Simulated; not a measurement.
Band structure of Mg6SiSn (P1, 8 atoms in the cell).

```xyz
8
Lattice="5.1541 0.0000 0.0000 0.0000 3.0418 5.5056 0.0000 -3.0418 5.5056" Properties=species:S:1:pos:R:3 pbc="T T T"
Mg    -0.0005     1.4507     6.5025
Mg    -0.0349    -1.4708     6.5394
Mg    -0.0096    -0.0013     3.6720
Mg     2.5837     1.5319     4.5778
Mg     2.5891    -1.5151     4.5638
Mg     2.5852     0.0033     1.8832
Si     2.5647    -0.0134     7.0548
Sn     0.0304     0.0148     9.2510
```

Method: PBEsol, PAW files made with PBE (plane waves).

Settings: kpoints.mp_grid.grid = 3 3 3; hamiltonian.xc = pbesol; hamiltonian.pseudopotentials = {kind: paw} (the program's default PAW files); scf.occupations.method = gaussian; scf.occupations.width = 0.1 eV; kpoints.band_path.npoints = 8.

The starting cell comes from a database of computed structures (which also holds hypothetical and non-ambient phases and stackings), without a prior relaxation at this level. Its atoms were displaced at random from the sites of space group no. 38.

Levels in eV from the Fermi level, bands 36 to 43:
| point | 36 | 37 | 38 | 39 | 40 | 41 | 42 | 43 |
|---|---|---|---|---|---|---|---|---|
| Γ | -3.03 | -2.44 | -2.11 | 0.09 | 0.70 | 0.89 | 1.40 | 2.11 |
| X | -1.60 | -1.46 | -1.40 | -0.60 | -0.47 | -0.39 | 2.26 | 2.32 |
| S | -1.83 | -1.26 | -0.37 | -0.15 | 0.21 | 0.66 | 0.74 | 1.11 |
| R | -3.12 | -3.04 | 0.27 | 0.57 | 1.34 | 1.38 | 2.15 | 2.26 |
| A | -1.19 | -1.06 | -0.64 | -0.59 | 0.17 | 0.38 | 2.76 | 2.93 |
| Z | -2.65 | -2.61 | -1.58 | -1.38 | -0.98 | -0.83 | -0.49 | -0.40 |
| Y | -1.82 | -1.74 | -1.14 | -0.14 | 0.32 | 0.78 | 1.14 | 1.19 |
| X1 | -1.60 | -1.46 | -1.40 | -0.60 | -0.47 | -0.39 | 2.26 | 2.32 |
| A1 | -1.19 | -1.06 | -0.64 | -0.59 | 0.17 | 0.38 | 2.76 | 2.93 |
| T | -2.91 | -2.88 | 0.46 | 0.65 | 0.70 | 0.90 | 1.88 | 2.15 |

Bands cross the Fermi level along this path, so the cell is metallic at this level.

Keys are those of the program.
